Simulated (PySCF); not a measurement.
Gas-phase reaction: 2 SiHCl + 6 H = 2 SiH4 + Cl2

Energies from PySCF, thermal terms from the rigid-rotor harmonic-oscillator model, ideal gas at 1 bar. † marks an energy on the PBE0/def2-TZVP geometry and frequencies; other levels use their own. MP2 and CCSD(T) freeze the core. 6-31G* has spherical d functions here. Open shells (unrestricted): H (multiplicity 2); the rest are closed-shell singlets. B3LYP is the form with VWN-RPA correlation. SiHCl: computed as isolated molecules; such fragments, hydroxides, amides, oligomers or adducts are transient or little studied in the gas. MP2 isn't extrapolated to the basis-set limit; its ΔH°(298 K) is -1241.0 kJ in def2-SVP and -1292.3 kJ in def2-TZVPP. CCSD(T) isn't extrapolated to the basis-set limit; its ΔH°(298 K) is -1300.2 kJ in def2-SVP and -1352.3 kJ in def2-TZVPP. The harmonic model lacks anharmonicity and excited electronic states, which grow with temperature; levels with a mode under 35 cm⁻¹ are left out.

```json
[
 {"level": "B3LYP/6-31G*", "ΔE electronic, kJ": "-1461", "ΔH°(298 K), kJ": "-1361", "ΔS°(298 K), J/K": "-559", "ΔG°(1200 K), kJ": "-642"},
 {"level": "B3LYP/def2-TZVP†", "ΔE electronic, kJ": "-1470", "ΔH°(298 K), kJ": "-1372", "ΔS°(298 K), J/K": "-559", "ΔG°(1200 K), kJ": "-653"},
 {"level": "BLYP/def2-TZVP†", "ΔE electronic, kJ": "-1437", "ΔH°(298 K), kJ": "-1339", "ΔS°(298 K), J/K": "-559", "ΔG°(1200 K), kJ": "-620"},
 {"level": "CCSD(T)/def2-TZVPP†", "ΔE electronic, kJ": "-1450", "ΔH°(298 K), kJ": "-1352", "ΔS°(298 K), J/K": "-559", "ΔG°(1200 K), kJ": "-633"},
 {"level": "MP2/def2-TZVPP†", "ΔE electronic, kJ": "-1390", "ΔH°(298 K), kJ": "-1292", "ΔS°(298 K), J/K": "-559", "ΔG°(1200 K), kJ": "-573"},
 {"level": "PBE/def2-TZVP†", "ΔE electronic, kJ": "-1406", "ΔH°(298 K), kJ": "-1308", "ΔS°(298 K), J/K": "-559", "ΔG°(1200 K), kJ": "-589"},
 {"level": "PBE0/def2-QZVP†", "ΔE electronic, kJ": "-1426", "ΔH°(298 K), kJ": "-1328", "ΔS°(298 K), J/K": "-559", "ΔG°(1200 K), kJ": "-609"},
 {"level": "PBE0/def2-TZVP", "ΔE electronic, kJ": "-1422", "ΔH°(298 K), kJ": "-1324", "ΔS°(298 K), J/K": "-559", "ΔG°(1200 K), kJ": "-605"},
 {"level": "r2SCAN/def2-TZVP†", "ΔE electronic, kJ": "-1459", "ΔH°(298 K), kJ": "-1361", "ΔS°(298 K), J/K": "-559", "ΔG°(1200 K), kJ": "-642"},
 {"level": "LDA/def2-TZVP†", "ΔE electronic, kJ": "-1562", "ΔH°(298 K), kJ": "-1464", "ΔS°(298 K), J/K": "-559", "ΔG°(1200 K), kJ": "-745"},
 {"level": "ωB97M-V/def2-TZVP†", "ΔE electronic, kJ": "-1441", "ΔH°(298 K), kJ": "-1343", "ΔS°(298 K), J/K": "-559", "ΔG°(1200 K), kJ": "-624"}
]
```
ΔH° is lowest at LDA/def2-TZVP† and highest at MP2/def2-TZVPP†. No reference value is set beside these.
